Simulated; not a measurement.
A run for the program: R-PBE0/def2-TZVPPD on PH3 (SMILES P) with ghost functions, monomers drawn apart or pushed together. Files ending in .json are basis or fitting sets from the Basis Set Exchange.

Input for the program:
```yaml
crystal:
  periodic: [false, false, false]
  atoms:
    - {symbol: P, position_ang: [0.07020666, 0.08265394, 0.12188907]}
    - {symbol: H, position_ang: [-0.71456912, -0.96664229, 0.66022884]}
    - {symbol: H, position_ang: [-0.17766690, -0.29773530, -1.22451767]}
    - {symbol: H, position_ang: [1.27750538, -0.65327445, 0.20408377]}
basis:
  gaussian:
    orbitals: def2-TZVPPD.json
    ghost_atoms:
      - {symbol: C, position_ang: [0.96696004, -0.88371830, 4.07301208]}
      - {symbol: C, position_ang: [0.39029373, 0.31094022, 4.11407482]}
      - {symbol: C, position_ang: [-1.07707158, 0.55445974, 4.26245230]}
      - {symbol: H, position_ang: [0.38580413, -1.79626176, 4.14808852]}
      - {symbol: H, position_ang: [2.03789560, -0.99416243, 3.96152658]}
      - {symbol: H, position_ang: [1.01392634, 1.19682075, 4.02977921]}
      - {symbol: H, position_ang: [-1.46261719, 1.12488973, 3.41292025]}
      - {symbol: H, position_ang: [-1.63270372, -0.38196855, 4.32917401]}
      - {symbol: H, position_ang: [-1.28721576, 1.14339125, 5.15980080]}
hamiltonian:
  xc: {name: PBE0}
scf: {lower_state_search: off}
```

Output:

```
WARN dft: RAYON_NUM_THREADS=1 ignored (pool sized by the plan → 1); use --threads N
Functional definition: PBE0
these checks for a lower state are left out or cut short: stability, starts, cluster_reference, orbital_swaps, neighbouring_geometries, increment
integrals: 0.23 GiB planned
1297 factors; their error is unknown
mean field: 2.02 GiB planned
mean field evaluation 1: about -9333.5589 eV, gradient 1.1e1 eV
mean field evaluation 2: about -9333.7963 eV, gradient 8.3e0 eV
mean field evaluation 4: about -9333.9556 eV, gradient 2.7e-1 eV
mean field evaluation 8: about -9333.9721 eV, gradient 3.2e-2 eV
mean field -9333.97214202 eV, -343.0171494255 hartree, gradient 1.2e-6 eV, S^2 0.000000; 0 other end points of the search recorded, 0 dependent functions left out
reference -9333.97217089 eV, -343.0171504866 hartree; 9, 9 occupied and 303, 303 virtual orbitals, 1297 factors
Total energy: -9333.97217089 eV, -343.0171504866 hartree
Checks for a lower state left out: stability, starts, cluster_reference, orbital_swaps, neighbouring_geometries, increment
```

Self-consistency was reached.

Cost: roughly 5 core-seconds.
